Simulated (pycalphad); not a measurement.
CALPHAD calculation (pycalphad, COST 507 light-alloy database (1999)), 1 atm. The database dates from 1999; later assessments differ in places, in temperatures and in the compounds included. Phase fractions are per mole of atoms. Kinetics are ignored, which matters at the lower temperatures.

Task: Give the equilibrium state of Mn-41.74Al (wt.%) at 1102 °C.

Result: 
```
T = 1375.00 K, P = 101325 Pa, N = 1 mol of atoms
G = -88748 J/mol, H = 15723 J/mol, S = 75.98 J/(mol K)  (SER reference)
chemical potentials (J/mol): Mn -101252, Al -80177
phase             fraction      x(Mn)      x(Al)
AL8MN5_D810         0.7668     0.4311     0.5689
LIQUID              0.2332     0.3266     0.6734
```

Task: Give the equilibrium state of Mn-41.74Al (wt.%) at 352 °C.

Result: 
```
T = 625.00 K, P = 101325 Pa, N = 1 mol of atoms
G = -43428 J/mol, H = -14871 J/mol, S = 45.69 J/(mol K)  (SER reference)
chemical potentials (J/mol): Mn -52571, Al -37160
phase             fraction      x(Mn)      x(Al)
AL8MN5_D810         0.9721     0.4107     0.5893
AL11MN4             0.0279     0.2667     0.7333
```

Database names, with the compositions (at.%) that they take in these runs: AL8MN5_D810: Al 57-59 Mn 41-43; AL11MN4: Al 73 Mn 27.
